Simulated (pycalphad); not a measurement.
Computed with pycalphad from the COST 507 light-alloy database (1999), at 1 atm. These are 1990s assessments: newer ones move some temperatures and phases. Diffusion is slow at the low end, where real alloys seldom reach equilibrium.

Molar enthalpy of Al-58.2Cu (at.%) in equilibrium (SER reference):

```json
[
 {"T (K)": "2050", "H (kJ/mol)": "47.01", "phases": "liquid"},
 {"T (K)": "1950", "H (kJ/mol)": "43.82", "phases": "liquid"},
 {"T (K)": "1850", "H (kJ/mol)": "40.62", "phases": "liquid"},
 {"T (K)": "1750", "H (kJ/mol)": "37.43", "phases": "liquid"},
 {"T (K)": "1650", "H (kJ/mol)": "34.24", "phases": "liquid"},
 {"T (K)": "1550", "H (kJ/mol)": "31.04", "phases": "liquid"},
 {"T (K)": "1450", "H (kJ/mol)": "27.85", "phases": "liquid"},
 {"T (K)": "1350", "H (kJ/mol)": "24.66", "phases": "liquid"},
 {"T (K)": "1300", "H (kJ/mol)": "23.07", "phases": "liquid"},
 {"T (K)": "1250", "H (kJ/mol)": "21.49", "phases": "liquid"},
 {"T (K)": "1150", "H (kJ/mol)": "12.50", "phases": "bcc + liquid"},
 {"T (K)": "1100", "H (kJ/mol)": "4.81", "phases": "ALCU_EPSILON + GAMMA_D83"},
 {"T (K)": "1050", "H (kJ/mol)": "3.15", "phases": "ALCU_EPSILON + GAMMA_D83"},
 {"T (K)": "950", "H (kJ/mol)": "-1.41", "phases": "ALCU_EPSILON + ALCU_DELTA"},
 {"T (K)": "850", "H (kJ/mol)": "-6.28", "phases": "ALCU_DELTA + ALCU_ZETA"},
 {"T (K)": "750", "H (kJ/mol)": "-9.19", "phases": "ALCU_DELTA + ALCU_ZETA"},
 {"T (K)": "650", "H (kJ/mol)": "-12.00", "phases": "ALCU_DELTA + ALCU_ZETA"},
 {"T (K)": "550", "H (kJ/mol)": "-14.73", "phases": "ALCU_DELTA + ALCU_ZETA"}
]
```

Cooling from 1250 K to 1100 K, across the freezing range, releases 16.7 kJ/mol, or 346 J/g. The slope is 31 J/(mol K) in the liquid and 33 J/(mol K) just below the solidus, where it includes any heat of precipitation. Liquidus 1208 K, solidus 1124 K. Changes were sought between steps of 50 K, so a narrower field can be missed.

Database names, with the compositions (at.%) that they take in these runs: ALCU_EPSILON: Cu 56-58 Al 42-44; GAMMA_D83: Cu 63 Al 36; ALCU_DELTA: Cu 60 Al 40; ALCU_ZETA: Cu 55 Al 45.
